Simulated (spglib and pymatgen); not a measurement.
Space group P2₁/c (No. 14); a = 4.9134 Å, b = 12.3785 Å, c = 7.5327 Å, α = 90.00°, β = 127.06°, γ = 90.00°

| atom | site | symmetry | x | y | z |
|---|---|---|---|---|---|
| Mn | 4e | 1 | 0.1736 | 0.2248 | 0.3017 |
| H | 4e | 1 | 0.1706 | 0.6043 | 0.0756 |
| H | 4e | 1 | 0.2279 | 0.5267 | 0.2613 |
| S | 4e | 1 | 0.2646 | 0.8953 | 0.2046 |
| O | 4e | 1 | 0.0407 | 0.3235 | 0.4838 |
| O | 4e | 1 | 0.6682 | 0.3375 | 0.0853 |
| O | 4e | 1 | 0.4330 | 0.3696 | 0.2960 |
| O | 4e | 1 | 0.1179 | 0.5941 | 0.1815 |

Primitive lattice vectors (Å):
```
 4.9134   0.0000   0.0000
 0.0000  12.3785   0.0000
-4.5391   0.0000   6.0115
```

Problem. Compute the reciprocal basis b1, b2, b3 (a_i·b_j = 2π δ_ij).

Solution. rows in 1/Å:
```
1.2788  0.0000  0.9656
0.0000  0.5076  0.0000
0.0000  0.0000  1.0452
```

Zone volume 0.6784 Å⁻³.

Problem. Reduce the Γ-centred 6×2×4 Monkhorst–Pack mesh by symmetry and time reversal: how many points are left?

Solution. 28 of 48.

Structure: Materials Project mp-23999, relaxed with DFT. Worked out with spglib and pymatgen to 0.01 Å.
